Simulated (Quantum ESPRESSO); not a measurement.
Field gradients of Cs₂RbTlCl₆ from PBE PAW (JTH datasets; density from pw.x of a modified build of Quantum ESPRESSO, gradients reconstructed from it by a script). The input of pw.x:

```
&CONTROL
  calculation = 'scf'
  prefix = 'x'
  pseudo_dir = './pseudo'
  outdir = './out'
  tprnfor = .true.
/
&SYSTEM
  ibrav = 0
  nat = 10
  ntyp = 4
  ecutwfc = 50
  ecutrho = 200
  occupations = 'fixed'
  nbnd = 45
/
&ELECTRONS
  conv_thr = 1e-11
/
ATOMIC_SPECIES
Cs 132.905 Cs.GGA_PBE-JTH.UPF
Rb 85.468 Rb.GGA_PBE-JTH.UPF
Tl 204.380 Tl.GGA_PBE-JTH.UPF
Cl 35.450 Cl.GGA_PBE-JTH.UPF
CELL_PARAMETERS angstrom
   -0.000000000000     5.804338700000     5.631932600000
    5.804338700000    -0.000000000000     5.631932600000
    5.804338700000     5.804338700000     0.000000000000
ATOMIC_POSITIONS crystal
Cs     0.750000000000     0.750000000000     0.750000000000
Cs     0.250000000000     0.250000000000     0.250000000000
Rb     0.500000000000     0.500000000000     0.500000000000
Tl    -0.000000000000     0.000000000000    -0.000000000000
Cl     0.772428375500     0.227571624500     0.227571624500
Cl     0.227571624500     0.772428375500     0.772428375500
Cl     0.227571624500     0.772428375500     0.227571624500
Cl     0.772428375500     0.227571624500     0.772428375500
Cl     0.229231310900     0.229231310900     0.770768689100
Cl     0.770768689100     0.770768689100     0.229231310900
K_POINTS automatic
4 4 4 0 0 0
```
The cell was made here from a computed Materials Project entry: strained by -2 % along the cube axis and by +1 % across it, atoms relaxed (PBE without dispersion, pw.x of Quantum ESPRESSO, symmetry kept). The parent is Cs2RbTlCl6 in Fm-3m; whether this form has been observed was not checked. Stability against distortions was not tested.

Vzz is the sum of three terms, each taken along its main axis: the smooth valence density, the ions (nucleus and frozen core) with the augmentation charges of all other spheres, and the all-electron minus smooth density in the atom's own sphere. The split hangs on the datasets.  Cores are frozen. Against all-electron runs on small test molecules, this scheme's |Vzz| missed by −3 to −9 % on Cl. Rb, Tl had no test against all-electron runs. Spin–orbit coupling is left out, a limit on Tl.

```csv
site,smooth valence density,ions and other spheres,own sphere,Vzz (a.u.)
Rb (atom 3),-0.023,0.020,___,___
Tl (atom 4),-0.020,0.021,___,___
"Cl1 (atoms 5, 6, 7, 8)",-0.076,0.175,___,___
"Cl2 (atoms 9, 10)",-0.085,0.194,___,___
```

Question: Some entries are withheld; supply them.

Answer: 
- Rb (atom 3), own sphere: -0.101
- Rb (atom 3), Vzz (a.u.): -0.104
- Tl (atom 4), own sphere: -0.637
- Tl (atom 4), Vzz (a.u.): -0.637
- Cl1 (atoms 5, 6, 7, 8), own sphere: 1.201
- Cl1 (atoms 5, 6, 7, 8), Vzz (a.u.): 1.299
- Cl2 (atoms 9, 10), own sphere: 1.328
- Cl2 (atoms 9, 10), Vzz (a.u.): 1.438
